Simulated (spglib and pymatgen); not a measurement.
A powder of Nb6Si7Ni16 is cubic.

Simulated powder pattern, Cu Kα, λ = 1.54184 Å (kinematic, ideal powder, no thermal factors, no anomalous dispersion; the 18 strongest lines at most, above 1 %, up to 2θ = 90°):

| 2θ (°) | I/Imax (%) |
|---|---|
| 27.63 | 21 |
| 34.97 | 5.8 |
| 35.91 | 6.0 |
| 39.47 | 23 |
| 41.97 | 100 |
| 45.90 | 85 |
| 48.13 | 16 |
| 48.86 | 15 |
| 51.69 | 5.7 |
| 53.74 | 7.6 |
| 63.93 | 12 |
| 71.59 | 20 |
| 73.30 | 12 |
| 77.80 | 8.4 |
| 78.35 | 6.4 |
| 82.22 | 8.1 |
| 84.96 | 7.5 |
| 86.60 | 18 |

Question: Assign Miller indices and find the cell.

Answer: With 1/d² = (h² + k² + l²)/a², the values of sin²θ stand in the ratios 12 : 19 : 20 : 24 : 27 : 32 : 35 : 36 : 40 : 43 : 59 : 72 : 75 : 83 : 84 : 91 : 96 : 99. Centring F, a = 11.1847 Å, b = 11.1847 Å, c = 11.1847 Å, α = 90.00°, β = 90.00°, γ = 90.00°. Lines: 27.63° (222), 34.97° (331), 35.91° (420), 39.47° (422), 41.97° (511)+(333), 45.90° (440), 48.13° (531), 48.86° (600)+(442), 51.69° (620), 53.74° (533), 63.93° (731)+(553), 71.59° (822)+(660), 73.30° (555)+(751), 77.80° (753)+(911), 78.35° (842), 82.22° (931), 84.96° (844), 86.60° (933)+(771). The structure behind the pattern has space group Fm-3m (No. 225); the lines alone need not fix it.

Structure: Materials Project mp-3640, relaxed with DFT. By spglib and pymatgen, symprec 0.01 Å.
